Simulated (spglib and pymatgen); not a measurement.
An unreduced description of a crystal follows.

```yaml
crystal:
  lattice:
    - [-11.73800, 3.77412, 13.74193]
    - [0.00000, 3.77412, 13.74193]
    - [-11.73800, 3.77412, 0.00000]
  atoms:
    - { symbol: Pb, position: [0.88427, 0.84571, 0.90965] }
    - { symbol: Pb, position: [0.86491, 0.36507, 0.90965] }
    - { symbol: Pb, position: [0.20563, 0.86507, 0.06893] }
    - { symbol: Pb, position: [0.22499, 0.34571, 0.06893] }
    - { symbol: S, position: [0.25006, 0.30843, 0.58114] }
    - { symbol: S, position: [0.45548, 0.01784, 0.66631] }
    - { symbol: S, position: [0.38787, 0.98379, 0.26797] }
    - { symbol: S, position: [0.54815, 0.63652, 0.95496] }
    - { symbol: S, position: [0.93376, 0.80843, 0.39744] }
    - { symbol: S, position: [0.70203, 0.72699, 0.71061] }
    - { symbol: S, position: [0.63442, 0.69294, 0.31227] }
    - { symbol: S, position: [0.78038, 0.19294, 0.66631] }
    - { symbol: S, position: [0.44523, 0.48379, 0.71061] }
    - { symbol: S, position: [0.15614, 0.90235, 0.58114] }
    - { symbol: S, position: [0.54175, 0.07426, 0.02362] }
    - { symbol: S, position: [0.30952, 0.51784, 0.31227] }
    - { symbol: S, position: [0.83984, 0.40235, 0.39744] }
    - { symbol: S, position: [0.97949, 0.13652, 0.02362] }
    - { symbol: S, position: [0.64467, 0.22699, 0.26797] }
    - { symbol: S, position: [0.11041, 0.57426, 0.95496] }
    - { symbol: Sc, position: [0.24142, 0.04806, 0.85015] }
    - { symbol: Sc, position: [0.84848, 0.66272, 0.12843] }
    - { symbol: Sc, position: [0.62676, 0.16272, 0.85015] }
    - { symbol: Sc, position: [0.46314, 0.54806, 0.12843] }
    - { symbol: Sc, position: [0.78048, 0.02306, 0.33609] }
    - { symbol: Sc, position: [0.97408, 0.52306, 0.64249] }
    - { symbol: Sc, position: [0.11582, 0.18772, 0.33609] }
    - { symbol: Sc, position: [0.30942, 0.68772, 0.64249] }
```

Question: Determine the space group and list the independent atoms.

Answer: Orthorhombic, point group mmm, Pearson symbol oP28; the primitive cell holds 28 atoms. Sites, in one of the equivalent choices of origin:

Space group Pnma (No. 62); a = 11.738 Å, b = 3.774 Å, c = 13.742 Å, α = β = γ = 90.00°

```json
[
 {"atom": "Sc", "site": "4c", "symmetry": ".m.", "x": "0.4427", "y": "0.2500", "z": "0.3891"},
 {"atom": "Sc", "site": "4c", "symmetry": ".m.", "x": "0.0823", "y": "0.7500", "z": "0.4032"},
 {"atom": "Pb", "site": "4c", "symmetry": ".m.", "x": "0.2597", "y": "0.2500", "z": "0.1704"},
 {"atom": "S", "site": "4c", "symmetry": ".m.", "x": "0.0876", "y": "0.7500", "z": "0.0730"},
 {"atom": "S", "site": "4c", "symmetry": ".m.", "x": "0.0311", "y": "0.2500", "z": "0.2843"},
 {"atom": "S", "site": "4c", "symmetry": ".m.", "x": "0.1216", "y": "0.2500", "z": "0.5287"},
 {"atom": "S", "site": "4c", "symmetry": ".m.", "x": "0.2030", "y": "0.2500", "z": "0.8419"}
]
```

Structure: Materials Project mp-22630, relaxed with DFT. By spglib and pymatgen, symprec 0.01 Å.
